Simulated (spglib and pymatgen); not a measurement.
```yaml
crystal:
  lattice:
    - [1.73388, -7.99772, 0.00000]
    - [1.73388, 7.99772, 0.00000]
    - [0.00000, 0.00000, 9.48781]
  atoms:
    - { symbol: Y, position: [0.89335, 0.10665, 0.93972] }
    - { symbol: Y, position: [0.10665, 0.89335, 0.06028] }
    - { symbol: Y, position: [0.10665, 0.89335, 0.43972] }
    - { symbol: Y, position: [0.89335, 0.10665, 0.56028] }
    - { symbol: Y, position: [0.75610, 0.24390, 0.25000] }
    - { symbol: Y, position: [0.24390, 0.75610, 0.75000] }
    - { symbol: B, position: [0.54385, 0.45615, 0.25000] }
    - { symbol: B, position: [0.45615, 0.54385, 0.75000] }
    - { symbol: B, position: [0.51977, 0.48023, 0.90761] }
    - { symbol: B, position: [0.48023, 0.51977, 0.09239] }
    - { symbol: B, position: [0.48023, 0.51977, 0.40761] }
    - { symbol: B, position: [0.51977, 0.48023, 0.59239] }
    - { symbol: B, position: [0.63454, 0.36546, 0.85271] }
    - { symbol: B, position: [0.36546, 0.63454, 0.14729] }
    - { symbol: B, position: [0.36546, 0.63454, 0.35271] }
    - { symbol: B, position: [0.63454, 0.36546, 0.64729] }
    - { symbol: B, position: [0.72754, 0.27246, 0.96624] }
    - { symbol: B, position: [0.27246, 0.72754, 0.03376] }
    - { symbol: B, position: [0.27246, 0.72754, 0.46624] }
    - { symbol: B, position: [0.72754, 0.27246, 0.53376] }
    - { symbol: W, position: [0.05376, 0.94624, 0.75000] }
    - { symbol: W, position: [0.94624, 0.05376, 0.25000] }
```

Task: Compute the reciprocal basis b1, b2, b3 (a_i·b_j = 2π δ_ij).

Result: rows in 1/Å:
```
 1.8119  -0.3928   0.0000
 1.8119   0.3928   0.0000
 0.0000   0.0000   0.6622
```

Zone volume 0.9427 Å⁻³.

Task: Reduce the Γ-centred 10×10×4 Monkhorst–Pack mesh by symmetry and time reversal: how many points are left?

Result: 93 of 400.

Structure: Materials Project mp-14373, relaxed with DFT. Worked out with spglib and pymatgen to 0.01 Å.
